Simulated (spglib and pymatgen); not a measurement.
**Ta2Sn2O7 structure problem**

```yaml
crystal:
  lattice:
    - [0.00000, 5.36426, 5.36426]
    - [5.36426, 0.00000, 5.36426]
    - [5.36426, 5.36426, 0.00000]
  atoms:
    - { symbol: Ta, position: [0.62500, 0.62500, 0.62500] }
    - { symbol: Ta, position: [0.12500, 0.62500, 0.62500] }
    - { symbol: Ta, position: [0.62500, 0.62500, 0.12500] }
    - { symbol: Ta, position: [0.62500, 0.12500, 0.62500] }
    - { symbol: Sn, position: [0.12500, 0.12500, 0.12500] }
    - { symbol: Sn, position: [0.62500, 0.12500, 0.12500] }
    - { symbol: Sn, position: [0.12500, 0.12500, 0.62500] }
    - { symbol: Sn, position: [0.12500, 0.62500, 0.12500] }
    - { symbol: O, position: [0.25000, 0.25000, 0.25000] }
    - { symbol: O, position: [0.00000, 0.00000, 0.00000] }
    - { symbol: O, position: [0.56298, 0.93702, 0.56298] }
    - { symbol: O, position: [0.31298, 0.68702, 0.68702] }
    - { symbol: O, position: [0.93702, 0.56298, 0.93702] }
    - { symbol: O, position: [0.68702, 0.31298, 0.31298] }
    - { symbol: O, position: [0.56298, 0.56298, 0.93702] }
    - { symbol: O, position: [0.68702, 0.31298, 0.68702] }
    - { symbol: O, position: [0.93702, 0.93702, 0.56298] }
    - { symbol: O, position: [0.31298, 0.68702, 0.31298] }
    - { symbol: O, position: [0.93702, 0.56298, 0.56298] }
    - { symbol: O, position: [0.68702, 0.68702, 0.31298] }
    - { symbol: O, position: [0.56298, 0.93702, 0.93702] }
    - { symbol: O, position: [0.31298, 0.31298, 0.68702] }
```

Question: Give the reciprocal lattice vectors (with 2π) and the volume of the Brillouin zone.

Answer: rows in 1/Å:
```
-0.5857   0.5857   0.5857
 0.5857  -0.5857   0.5857
 0.5857   0.5857  -0.5857
```

Zone volume 0.8035 Å⁻³.

Question: Reduce the Γ-centred 4×4×4 Monkhorst–Pack mesh by symmetry and time reversal: how many points are left?

Answer: 8 of 64.

Structure: Materials Project mp-3593, relaxed with DFT. (spglib and pymatgen; tolerance 0.01 Å.)
